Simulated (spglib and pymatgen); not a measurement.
Zr$_{9}$Re$_{4}$P in P6₃/mmc

Space group P6₃/mmc (No. 194); a = b = 8.5976 Å, c = 8.8016 Å, α = β = 90.00°, γ = 120.00°

| atom | site | symmetry | x | y | z |
|---|---|---|---|---|---|
| Zr | 12k | .m. | 0.1979 | 0.3958 | 0.0482 |
| Zr | 6h | mm2 | 0.5363 | 0.0726 | 0.2500 |
| Re | 6h | mm2 | 0.2137 | 0.1068 | 0.2500 |
| Re | 2a | -3m. | 0.0000 | 0.0000 | 0.0000 |
| P | 2c | -6m2 | 0.3333 | 0.6667 | 0.2500 |

Problem. Do the factor-group analysis of the Γ-point phonons.

Solution. Point group 6/mmm, 28 atoms in the primitive cell, 84 modes. Γ = 4A1g + 3A2g + 5B1g + B2g + 5E1g + 8E2g + A1u + 6A2u + 3B1u + 5B2u + 9E1u + 6E2u. Acoustic: A2u + E1u. IR active: 5A2u + 8E1u. Raman active: 4A1g + 5E1g + 8E2g. Silent: 3A2g + 5B1g + B2g + A1u + 3B1u + 5B2u + 6E2u. (Labels as in phonopy's character tables, standard setting.)

Problem. Which tensor components does the point group allow?

Solution. 
| Quantity | Result |
|---|---|
| Point group | 6/mmm |
| Centre of inversion | yes |
| Chiral (Sohncke) group | no |
| Spontaneous polarisation | forbidden |
| Dielectric tensor | 2 independent; non-zero ε11, ε22, ε33 |
| Piezoelectric tensor | all zero |
| Elastic tensor | 5 independent; non-zero C11, C12, C13, C22, C23, C33, C44, C55, C66 |

(Cartesian frame: a along x, b in the xy plane; Voigt indices.)

Coordinates from mp-1194469 of the Materials Project (computed, not measured). (spglib and pymatgen; tolerance 0.01 Å.)
